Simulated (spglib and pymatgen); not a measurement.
```
CELL_PARAMETERS angstrom
      9.88713     0.00000     0.00000
     -4.94357     8.56251     0.00000
      0.00000     0.00000     5.70317
ATOMIC_POSITIONS crystal
  Dy 0.35732 0.22656 0.24556
  Dy 0.13076 0.35732 0.74556
  Dy 0.77344 0.13076 0.24556
  Dy 0.64268 0.77344 0.74556
  Dy 0.86924 0.64268 0.24556
  Dy 0.22656 0.86924 0.74556
  Si 0.33333 0.66667 0.33407
  Si 0.66667 0.33333 0.83407
  Cu 0.00000 0.00000 0.20152
  Cu 0.00000 0.00000 0.70152
  S  0.33333 0.66667 0.96340
  S  0.66667 0.33333 0.46340
  S  0.74154 0.83741 0.21856
  S  0.90413 0.74154 0.71856
  S  0.16259 0.90413 0.21856
  S  0.25846 0.16259 0.71856
  S  0.09587 0.25846 0.21856
  S  0.83741 0.09587 0.71856
  S  0.41781 0.52361 0.48333
  S  0.89420 0.41781 0.98333
  S  0.47639 0.89420 0.48333
  S  0.58219 0.47639 0.98333
  S  0.10580 0.58219 0.48333
  S  0.52361 0.10580 0.98333
```

Question: Compute the reciprocal basis b1, b2, b3 (a_i·b_j = 2π δ_ij).

Answer: rows in 1/Å:
```
0.6355  0.3669  0.0000
0.0000  0.7338  0.0000
0.0000  0.0000  1.1017
```

Zone volume 0.5138 Å⁻³.

Question: How many irreducible k-points remain of a Γ-centred 5×5×8 mesh, with time reversal?

Answer: 25 of 200.

Question: Which high-symmetry points and path would a band plot use?

Answer: One answer among several that fit: the path of Hinuma et al. (seekpath, lattice type hP2): Γ–M, M–K, K–Γ, Γ–A, A–L, L–H, H–A, L–M, H–K.

```
point      k1      k2      k3
-----  ------  ------  ------
Γ      0.0000  0.0000  0.0000
M      0.5000  0.0000  0.0000
K      0.3333  0.3333  0.0000
A      0.0000  0.0000  0.5000
L      0.5000  0.0000  0.5000
H      0.3333  0.3333  0.5000
```

The structure is the DFT-relaxed one (GGA, GGA+U or r2SCAN) of Materials Project entry mp-557998. Analysis: spglib and pymatgen, 0.01 Å.
